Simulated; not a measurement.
Consider the energy to part B2O3 (P3₁21) into free B2O3 molecules, per molecule. Reaction: B2O3 (P3₁21) → B2O3 (gas).

B2O3 (P3₁21), 15 atoms in the cell, k-point mesh 12×12×4 on the run's own vectors.
```
B2O3
1.0
    4.40461     0.00000     0.00000
   -2.20230     3.81450     0.00000
    0.00000     0.00000     8.87399
B O
6 9
Cartesian
  2.13941   2.27066   6.88646
  1.36846   0.71745   0.97047
  3.09905   0.82639   3.92847
  0.89674   2.98811   1.98753
 -0.06290   1.54385   7.90352
 -0.83385   3.09705   4.94552
 -0.63788   2.02535   4.10467
  0.76724   2.24940   7.06267
 -0.12936   3.35425   1.14667
  2.07295   0.46025   4.76932
  1.56442   1.78915   1.81133
  2.96954   1.56510   7.72732
 -1.80190   3.12099   5.91599
  0.40040   0.69352   0.00000
  3.60380   0.00000   2.95800
```

An isolated B2O3 molecule (singlet) in a box of 16 × 11 × 13 Å.
```xyz
5

O     -2.3476    -0.4000    -0.4868
B     -1.2273     0.0083    -0.2476
O     -0.0217     0.5105     0.0111
B      1.2226     0.1015     0.2500
O      2.3740    -0.2202     0.4733
```

Plane-wave PAW calculations with the program, its default PAW set, cutoff 420 eV, 500 eV for r2SCAN. The structures are at rest with PBE; other levels are single points on them. HSE06 runs on coarser k-point meshes, mended by the PBE difference between the two meshes. Neutral cells; Fermi-Dirac smearing of at most 0.05 eV in the solids, energies taken to zero width. The lattices are those relaxed with PBE, so at other levels the solids can be strained, which adds to the spread. A dispersion term (D3(BJ), or D4 for r2SCAN) was computed beside these levels and is taken off wherever the name lacks it. Static lattices, no vibrational contributions. No structure search was made; lower ones may exist.

Q: Estimate the value that HSE06 returns for this input.

A: 4.37 eV, for B2O3 (P3₁21) → B2O3 (gas).

Q: What do the other levels give, and how wide is the spread?

A: 
```tsv
Method	value (eV)	less HSE06
r2SCAN	4.61	0.24
```

The levels shown span 0.24 eV, from HSE06 (4.37) to r2SCAN (4.61).
